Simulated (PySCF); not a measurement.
Gas-phase reaction: Ga(CH₃)₃.NH₃ + CH₂ → Ga(CH₃)₂NH₂ + 2 CH₃

Energies from PySCF, thermal terms from the rigid-rotor harmonic-oscillator model, ideal gas at 1 bar. † marks an energy on the PBE0/def2-TZVP geometry and frequencies; other levels use their own. Open shells (unrestricted): CH₂ (multiplicity 3), CH₃ (multiplicity 2); the rest are closed-shell singlets. B3LYP is the form with VWN-RPA correlation. Ga: all electrons, no relativistic terms. Adducts (Ga(CH₃)₃.NH₃) have no counterpoise correction, and HF, PBE, BLYP, B3LYP and PBE0 lack dispersion. Ga(CH₃)₂NH₂: computed as isolated molecules; such fragments, hydroxides, amides, oligomers or adducts are transient or little studied in the gas.

B3LYP/def2-TZVP† gives ΔH°(298 K) = -56 kJ.

What do PBE/def2-SVP, PBE/def2-TZVP†, PBE0/def2-SVP† give?

PBE/def2-SVP: -21 kJ; PBE/def2-TZVP†: -38 kJ; PBE0/def2-SVP†: -16 kJ. For scale, ΔH°(298 K) is -56 kJ at this level, -21 kJ at ωB97M-V/def2-TZVP†, and runs from -67 to -1 kJ over the 17 levels computed.
